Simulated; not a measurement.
Input:

Input for the program:
```yaml
crystal:
  periodic: [false, false, false]
  atoms:
    - {symbol: Si, position_ang: [-0.16666288, -0.25453771, 0.37486117]}
    - {symbol: Br, position_ang: [-0.51933531, 0.66822524, 2.29726957]}
    - {symbol: O, position_ang: [0.55000764, 1.15787622, -0.56947405]}
    - {symbol: O, position_ang: [-1.41097011, -0.48689170, -0.57616549]}
    - {symbol: O, position_ang: [0.97484794, -1.33829272, 0.23538953]}
    - {symbol: H, position_ang: [0.12468722, 2.03011151, -0.51615692]}
    - {symbol: H, position_ang: [-2.05470852, -1.19271053, -0.58599303]}
    - {symbol: H, position_ang: [1.70636747, -1.56706304, 0.80703985]}
    - {symbol: H, position_ang: [0.84961800, 0.97119192, -1.47550389]}
basis:
  gaussian:
    orbitals: def2-TZVP
hamiltonian:
  xc: b3lyp
  dispersion: d3bj
total_charge: 1
relax: {f_tol: 0.002, max_steps: 150}
```

Problem. Predict the final energy.

Solution. -3091.81289 Eh (B3LYP-D3(BJ)/def2-TZVP). The basis has 202 functions. The run takes about 4 core-minutes (a rough figure).

It need not be the lowest isomer of its formula.
